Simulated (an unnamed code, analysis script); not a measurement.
# NaFeAs: which texture of moments is lowest, part 2 of 3

Do the moments of NaFeAs prefer to cant? Several patterns are started on spinors.

unnamed code; PBE, PAW set soft_1.

So far, largest spin moment in the atom's sphere (μB): step 2 (two spin channels first) 2.26.

## 4. Start: ferro

Level of this step: unnamed-code DFT on spinors from a typed pattern of moment directions; PBE, PAW set soft_1; PAW set soft_1 (unnamed code).

The parallel pattern comes first.

The input, input.yaml:

```yaml
crystal:
  lattice:
    - [-3.87676772, -3.87676772, 0.0]
    - [3.87676772, -3.87676772, 0.0]
    - [0.0, 0.0, 7.32216623]
  atoms:
    - { symbol: Na, position: [0.25, 0.25, 0.3571843] }
    - { symbol: Na, position: [0.75, 0.75, 0.3571843] }
    - { symbol: Na, position: [0.25, 0.75, 0.6428157] }
    - { symbol: Na, position: [0.75, 0.25, 0.6428157] }
    - { symbol: Fe, position: [0.5, 0.5, 0.0], spin: 2.28, spin_axis: [0.0, 0.0, 1.0] }
    - { symbol: Fe, position: [0.0, 0.0, 0.0], spin: 2.28, spin_axis: [0.0, 0.0, 1.0] }
    - { symbol: Fe, position: [0.0, 0.5, 0.0], spin: 2.28, spin_axis: [0.0, 0.0, 1.0] }
    - { symbol: Fe, position: [0.5, 0.0, 0.0], spin: 2.28, spin_axis: [0.0, 0.0, 1.0] }
    - { symbol: As, position: [0.25, 0.75, 0.21371917] }
    - { symbol: As, position: [0.75, 0.25, 0.21371917] }
    - { symbol: As, position: [0.25, 0.25, 0.78628083] }
    - { symbol: As, position: [0.75, 0.75, 0.78628083] }
kpoints:
  mp_grid: { grid: [7, 7, 6] }
hamiltonian:
  xc: pbe
  pseudopotentials: { kind: paw, paw: { folder: soft_1 } }
scf:
  occupations: { method: fermi_dirac, width: 0.05 }
  max_iter: 120
  convergence: { dr2_threshold: 1.0e-08 }
  lower_state_search: "off"
basis:
  ecutwfc: 420.0
magnetization:
  noncollinear: true
```

On the command line:

```bash
$ dft run input.yaml --threads 2 --pin off --max-ram 5632MiB --backend cpu --events-out ev --progress --plain --runs-dir out
```

Numbers of over 12 decimals in the logs are rounded to 6 here.

The log of the run:

```text
[...]
Crystal: 12 atoms, lattice volume = 220.094 Å³
Basis set: ecut = 420 eV, 4261 PW (Γ)
Bands: 192, of which v1, the nominal top of the filled ones, is band 160 counted from 1 (159 counted from 0)
Symmetry: 32 space group operations + 32 with time reversal
Moments: of one size on atoms that these operations exchange, one fixing the others by the rotation that the starting moments gave each, and all in one plane where the starting moments lie in one or along one axis (crystal.symmetry.detect: false holds none)
k-points: 40 of 294
[...]
Starting moments: Σ|m| = 9.12 μB on 4 of 12 sites
[...]
SCF iter   1: F=—  HF=-43301.247524 eV  |F-HF|=—  |Δ(HF+E_count)|=         —  Δρ=1.53e-1  dr2=7.97e1  dr2_m=4.75e0  ethr=3.10e-3  |M|=3.98e0 ∫|m|=5.68e0 μB  |m|>n=0.0e0 m-floor=0.0e0 τ_xc=0.0e0  β_m=0.30  ⟨swp⟩=5.8  Hψ=24749  notcnv=0  defer=106
[...]
spin=Noncollinear: Kerker preconditioning applied to the charge; magnetization (m_x, m_y, m_z) channels mix plain (no charge-response kernel on spin).
SCF iter   2: F=—  HF=-43297.914515 eV  |F-HF|=—  |Δ(HF+E_count)|=    3.33e0  Δρ=1.05e-1  dr2=1.81e1  dr2_m=2.73e-1  ethr=3.10e-3  |M|=7.85e0 ∫|m|=8.37e0 μB  |m|>n=0.0e0 m-floor=0.0e0 τ_xc=0.0e0  β_m=1.00  ⟨swp⟩=3.5  Hψ=16954  notcnv=0  defer=614
[...]
SCF iter  24: F=-43295.145915 eV  HF=-43295.145915 eV  |F-HF|=1.30e-9  |Δ(HF+E_count)|=   3.14e-8  Δρ=1.34e-6  dr2=2.92e-9  dr2_m=7.15e-10  ethr=6.25e-12  |M|=9.14e0 ∫|m|=1.01e1 μB  |m|>n=0.0e0 m-floor=0.0e0 τ_xc=0.0e0  ⟨swp⟩=2.0  Hψ=21122  notcnv=0
SCF 1 converged in 24 iterations: F = -43295.145915 eV  dr2 = 2.92e-9
[...]
SCF converged after 24 iterations
Stability not checked: this state was not tested for a lower state beside it, because this non-collinear magnet's GGA is evaluated by the locally collinear projection, under which the energy is not smooth in the magnetisation (locally_collinear_gga; see scf.lower_state_search)
Magnetization: |M| = 9.1410 μB,  M = (+0.0000, +0.0000, +9.1410) μB
Absolute magnetization: 10.0942 μB (∫|m|, with the PAW one-centre terms)
Moment direction: held on its axis by an average over the rotations of spin about it
  site 0: m = (+0.0000, +0.0000, +0.0085) μB, |m| = 0.0085 μB  (R = 1.21 Å)
  site 1: m = (+0.0000, +0.0000, +0.0085) μB, |m| = 0.0085 μB  (R = 1.21 Å)
  site 2: m = (+0.0000, +0.0000, +0.0085) μB, |m| = 0.0085 μB  (R = 1.21 Å)
  site 3: m = (+0.0000, +0.0000, +0.0085) μB, |m| = 0.0085 μB  (R = 1.21 Å)
  site 4: m = (+0.0000, +0.0000, +2.2833) μB, |m| = 2.2833 μB  (R = 1.03 Å)
  site 5: m = (+0.0000, +0.0000, +2.2833) μB, |m| = 2.2833 μB  (R = 1.03 Å)
  site 6: m = (+0.0000, +0.0000, +2.2833) μB, |m| = 2.2833 μB  (R = 1.03 Å)
  site 7: m = (+0.0000, +0.0000, +2.2833) μB, |m| = 2.2833 μB  (R = 1.03 Å)
  site 8: m = (+0.0000, +0.0000, -0.0596) μB, |m| = 0.0596 μB  (R = 1.03 Å)
  site 9: m = (+0.0000, +0.0000, -0.0596) μB, |m| = 0.0596 μB  (R = 1.03 Å)
  site 10: m = (+0.0000, +0.0000, -0.0596) μB, |m| = 0.0596 μB  (R = 1.03 Å)
  site 11: m = (+0.0000, +0.0000, -0.0596) μB, |m| = 0.0596 μB  (R = 1.03 Å)
Free energy (F): -43295.145915 eV
[...]
Internal energy: -43295.073889 eV  (E = F + TS)
E sigma→0 (E₀):  -43295.109902 eV
Entropy (-TS):   -0.072026 eV (-6.002 meV/atom)
Fermi energy:    9.166914 eV
[...]
```

It took 9 min on 2 threads of Arm Neoverse V1, shared host; peak memory 2.9 GiB.

It ends ferromagnetic; the largest site carries 2.28 μB.

Spin moment in the atom's sphere by atom:

| atom | x (μB) | y (μB) | z (μB) | size |
| --- | --- | --- | --- | --- |
| Na1 | 0.00 | 0.00 | 0.01 | 0.01 |
| Na2 | 0.00 | 0.00 | 0.01 | 0.01 |
| Na3 | 0.00 | 0.00 | 0.01 | 0.01 |
| Na4 | 0.00 | 0.00 | 0.01 | 0.01 |
| Fe5 | 0.00 | 0.00 | 2.28 | 2.28 |
| Fe6 | 0.00 | 0.00 | 2.28 | 2.28 |
| Fe7 | 0.00 | 0.00 | 2.28 | 2.28 |
| Fe8 | 0.00 | 0.00 | 2.28 | 2.28 |
| As9 | 0.00 | 0.00 | -0.06 | 0.06 |
| As10 | 0.00 | 0.00 | -0.06 | 0.06 |
| As11 | 0.00 | 0.00 | -0.06 | 0.06 |
| As12 | 0.00 | 0.00 | -0.06 | 0.06 |

## 5. Start: collinear +-+-

A symmetric pattern; a run keeps it where it is stationary.

input.yaml, the sections that differ from step 4:

```yaml
crystal:
  lattice:
    - [-3.87676772, -3.87676772, 0.0]
    - [3.87676772, -3.87676772, 0.0]
    - [0.0, 0.0, 7.32216623]
  atoms:
    - { symbol: Na, position: [0.25, 0.25, 0.3571843] }
    - { symbol: Na, position: [0.75, 0.75, 0.3571843] }
    - { symbol: Na, position: [0.25, 0.75, 0.6428157] }
    - { symbol: Na, position: [0.75, 0.25, 0.6428157] }
    - { symbol: Fe, position: [0.5, 0.5, 0.0], spin: 2.28, spin_axis: [0.0, 0.0, 1.0] }
    - { symbol: Fe, position: [0.0, 0.0, 0.0], spin: 2.28, spin_axis: [0.0, 0.0, -1.0] }
    - { symbol: Fe, position: [0.0, 0.5, 0.0], spin: 2.28, spin_axis: [0.0, 0.0, 1.0] }
    - { symbol: Fe, position: [0.5, 0.0, 0.0], spin: 2.28, spin_axis: [0.0, 0.0, -1.0] }
    - { symbol: As, position: [0.25, 0.75, 0.21371917] }
    - { symbol: As, position: [0.75, 0.25, 0.21371917] }
    - { symbol: As, position: [0.25, 0.25, 0.78628083] }
    - { symbol: As, position: [0.75, 0.75, 0.78628083] }
output:
  write_density: true
  write_potential: true
  elf: true
  volumetric_format: npy
# kpoints, hamiltonian, scf, basis, magnetization: as in step 4
```

The log of the run:

```text
[...]
Crystal: 12 atoms, lattice volume = 220.094 Å³
Basis set: ecut = 420 eV, 4261 PW (Γ)
Bands: 192, of which v1, the nominal top of the filled ones, is band 160 counted from 1 (159 counted from 0)
Symmetry: 16 space group operations + 16 with time reversal
[...]
k-points: 64 of 294
[...]
Starting moments: Σ|m| = 9.12 μB on 4 of 12 sites
[...]
k-point 0: bands = [... 156 lower, 8.8095, 8.8095, 9.4234, 9.4234, 9.5616, 9.5616, 9.8217, 9.8217, ... 28 higher]
  k-point 1: bands = [... 156 lower, 8.8055, 8.8055, 9.4378, 9.4378, 9.4799, 9.4799, 9.5635, 9.5635, ... 28 higher]
  k-point 2: bands = [... 156 lower, 8.7967, 8.7967, 9.1911, 9.1911, 9.4659, 9.4659, 9.5671, 9.5671, ... 28 higher]
  k-point 63: bands = [... 156 lower, 8.9221, 8.9221, 9.0151, 9.0151, 9.9242, 9.9242, 10.1456, 10.1456, ... 28 higher]
[key lines of the parts left out:]
SCF converged after 19 iterations
Magnetization: |M| = 0.0000 μB,  M = (+0.0000, +0.0000, +0.0000) μB
Free energy (F): -43295.503795 eV
Fermi energy:    9.344903 eV
```

Run time: 13 min. Hardware: 2 threads; peak memory 3.9 GiB.

It ends antiferromagnetic; the largest site carries 2.35 μB.

Spin moment in the atom's sphere by atom:

| atom | x (μB) | y (μB) | z (μB) | size |
| --- | --- | --- | --- | --- |
| Na1 | 0.00 | 0.00 | 0.00 | 0.00 |
| Na2 | 0.00 | 0.00 | 0.00 | 0.00 |
| Na3 | 0.00 | 0.00 | 0.00 | 0.00 |
| Na4 | 0.00 | 0.00 | 0.00 | 0.00 |
| Fe5 | 0.00 | 0.00 | 2.35 | 2.35 |
| Fe6 | 0.00 | 0.00 | -2.35 | 2.35 |
| Fe7 | 0.00 | 0.00 | 2.35 | 2.35 |
| Fe8 | 0.00 | 0.00 | -2.35 | 2.35 |
| As9 | 0.00 | 0.00 | 0.00 | 0.00 |
| As10 | 0.00 | 0.00 | 0.00 | 0.00 |
| As11 | 0.00 | 0.00 | 0.00 | 0.00 |
| As12 | 0.00 | 0.00 | 0.00 | 0.00 |

## 6. Start: 90 degrees in a plane

input.yaml, the sections that differ from step 5:

```yaml
crystal:
  lattice:
    - [-3.87676772, -3.87676772, 0.0]
    - [3.87676772, -3.87676772, 0.0]
    - [0.0, 0.0, 7.32216623]
  atoms:
    - { symbol: Na, position: [0.25, 0.25, 0.3571843] }
    - { symbol: Na, position: [0.75, 0.75, 0.3571843] }
    - { symbol: Na, position: [0.25, 0.75, 0.6428157] }
    - { symbol: Na, position: [0.75, 0.25, 0.6428157] }
    - { symbol: Fe, position: [0.5, 0.5, 0.0], spin: 2.28, spin_axis: [1.0, 0.0, 0.0] }
    - { symbol: Fe, position: [0.0, 0.0, 0.0], spin: 2.28, spin_axis: [0.0, 1.0, 0.0] }
    - { symbol: Fe, position: [0.0, 0.5, 0.0], spin: 2.28, spin_axis: [-1.0, 0.0, 0.0] }
    - { symbol: Fe, position: [0.5, 0.0, 0.0], spin: 2.28, spin_axis: [0.0, -1.0, 0.0] }
    - { symbol: As, position: [0.25, 0.75, 0.21371917] }
    - { symbol: As, position: [0.75, 0.25, 0.21371917] }
    - { symbol: As, position: [0.25, 0.25, 0.78628083] }
    - { symbol: As, position: [0.75, 0.75, 0.78628083] }
# kpoints, hamiltonian, scf, basis, magnetization: as in step 5
# output: removed
```

The log of the run:

```text
[...]
Crystal: 12 atoms, lattice volume = 220.094 Å³
Basis set: ecut = 420 eV, 4261 PW (Γ)
Bands: 192, of which v1, the nominal top of the filled ones, is band 160 counted from 1 (159 counted from 0)
Symmetry: 16 space group operations + 16 with time reversal
[...]
k-points: 64 of 294
[...]
Starting moments: Σ|m| = 9.12 μB on 4 of 12 sites
[...]
site 9: m = (-0.0000, -0.0000, -0.0000) μB, |m| = 0.0000 μB  (R = 1.03 Å)
  site 10: m = (+0.0000, -0.0000, -0.0000) μB, |m| = 0.0000 μB  (R = 1.03 Å)
  site 11: m = (+0.0000, +0.0000, +0.0000) μB, |m| = 0.0000 μB  (R = 1.03 Å)
Free energy (F): -43295.503795 eV
[...]
Internal energy: -43295.455041 eV  (E = F + TS)
E sigma→0 (E₀):  -43295.479418 eV
Entropy (-TS):   -0.048753 eV (-4.063 meV/atom)
Fermi energy:    9.344910 eV
[...]
[key lines of the parts left out:]
SCF converged after 32 iterations
Magnetization: |M| = 0.0000 μB,  M = (+0.0000, -0.0000, -0.0000) μB
```

The job ended after 19 min (2 threads; peak memory 4 GiB).

It ends antiferromagnetic; the largest site carries 2.35 μB.

Spin moment in the atom's sphere by atom:

| atom | x (μB) | y (μB) | z (μB) | size |
| --- | --- | --- | --- | --- |
| Na1 | 0.00 | 0.00 | 0.00 | 0.00 |
| Na2 | 0.00 | 0.00 | 0.00 | 0.00 |
| Na3 | 0.00 | 0.00 | 0.00 | 0.00 |
| Na4 | 0.00 | 0.00 | 0.00 | 0.00 |
| Fe5 | 1.66 | -1.67 | 0.00 | 2.35 |
| Fe6 | -1.67 | 1.66 | 0.00 | 2.35 |
| Fe7 | -1.66 | 1.67 | 0.00 | 2.35 |
| Fe8 | 1.67 | -1.66 | 0.00 | 2.35 |
| As9 | 0.00 | 0.00 | 0.00 | 0.00 |
| As10 | 0.00 | 0.00 | 0.00 | 0.00 |
| As11 | 0.00 | 0.00 | 0.00 | 0.00 |
| As12 | 0.00 | 0.00 | 0.00 | 0.00 |

## 7. Start: tetrahedral

input.yaml, the sections that differ from step 6:

```yaml
crystal:
  lattice:
    - [-3.87676772, -3.87676772, 0.0]
    - [3.87676772, -3.87676772, 0.0]
    - [0.0, 0.0, 7.32216623]
  atoms:
    - { symbol: Na, position: [0.25, 0.25, 0.3571843] }
    - { symbol: Na, position: [0.75, 0.75, 0.3571843] }
    - { symbol: Na, position: [0.25, 0.75, 0.6428157] }
    - { symbol: Na, position: [0.75, 0.25, 0.6428157] }
    - { symbol: Fe, position: [0.5, 0.5, 0.0], spin: 2.28, spin_axis: [0.57735, 0.57735, 0.57735] }
    - { symbol: Fe, position: [0.0, 0.0, 0.0], spin: 2.28, spin_axis: [0.57735, -0.57735, -0.57735] }
    - { symbol: Fe, position: [0.0, 0.5, 0.0], spin: 2.28, spin_axis: [-0.57735, 0.57735, -0.57735] }
    - { symbol: Fe, position: [0.5, 0.0, 0.0], spin: 2.28, spin_axis: [-0.57735, -0.57735, 0.57735] }
    - { symbol: As, position: [0.25, 0.75, 0.21371917] }
    - { symbol: As, position: [0.75, 0.25, 0.21371917] }
    - { symbol: As, position: [0.25, 0.25, 0.78628083] }
    - { symbol: As, position: [0.75, 0.75, 0.78628083] }
# kpoints, hamiltonian, scf, basis, magnetization: as in step 6
```

The log of the run:

```text
[...]
Crystal: 12 atoms, lattice volume = 220.094 Å³
Basis set: ecut = 420 eV, 4261 PW (Γ)
Bands: 192, of which v1, the nominal top of the filled ones, is band 160 counted from 1 (159 counted from 0)
Symmetry: 16 space group operations + 16 with time reversal
[...]
k-points: 40 of 294 (time reversal used)
[...]
site 9: m = (+0.0000, -0.0000, -0.0000) μB, |m| = 0.0000 μB  (R = 1.03 Å)
  site 10: m = (-0.0000, +0.0000, +0.0000) μB, |m| = 0.0000 μB  (R = 1.03 Å)
  site 11: m = (-0.0000, -0.0000, -0.0000) μB, |m| = 0.0000 μB  (R = 1.03 Å)
Free energy (F): -43295.354206 eV
[...]
Internal energy: -43295.281476 eV  (E = F + TS)
E sigma→0 (E₀):  -43295.317841 eV
Entropy (-TS):   -0.072730 eV (-6.061 meV/atom)
Fermi energy:    9.385163 eV
[...]
[key lines of the parts left out:]
SCF converged after 24 iterations
Magnetization: |M| = 0.0000 μB,  M = (+0.0000, -0.0000, +0.0000) μB
```

The job ended after 8.4 min (2 threads; peak memory 2.9 GiB).

It ends non-coplanar compensated; the largest site carries 2.21 μB.

Spin moment in the atom's sphere by atom:

| atom | x (μB) | y (μB) | z (μB) | size |
| --- | --- | --- | --- | --- |
| Na1 | 0.00 | 0.00 | 0.00 | 0.00 |
| Na2 | 0.00 | 0.00 | 0.00 | 0.00 |
| Na3 | 0.00 | 0.00 | 0.00 | 0.00 |
| Na4 | 0.00 | 0.00 | 0.00 | 0.00 |
| Fe5 | 0.89 | 1.43 | 1.43 | 2.21 |
| Fe6 | 0.89 | -1.43 | -1.43 | 2.21 |
| Fe7 | -0.89 | 1.43 | -1.43 | 2.21 |
| Fe8 | -0.89 | -1.43 | 1.43 | 2.21 |
| As9 | 0.00 | 0.00 | 0.00 | 0.00 |
| As10 | 0.00 | 0.00 | 0.00 | 0.00 |
| As11 | 0.00 | 0.00 | 0.00 | 0.00 |
| As12 | 0.00 | 0.00 | 0.00 | 0.00 |

Between step 4 and this run (other starting moments and pattern tetrahedral) the value for the largest spin moment in the atom's sphere moves from 2.28 μB to 2.21 μB (-3 %).

(Part 2 of 3 ends here.)

[Logs and program files are shortened in this print: banners, set-up blocks, solver, clock and traceback lines can be left out without a mark of their own.]

[Logs are printed without paths, hosts, clocks, repeated set-up lines and the standing remarks that a program may print on its own settings, such as how far it seeks lower states.]

[Hosts, paths, dates, database ids (printed as entryN), source tags and the programs' standing remarks are cut or masked in the printed files.]
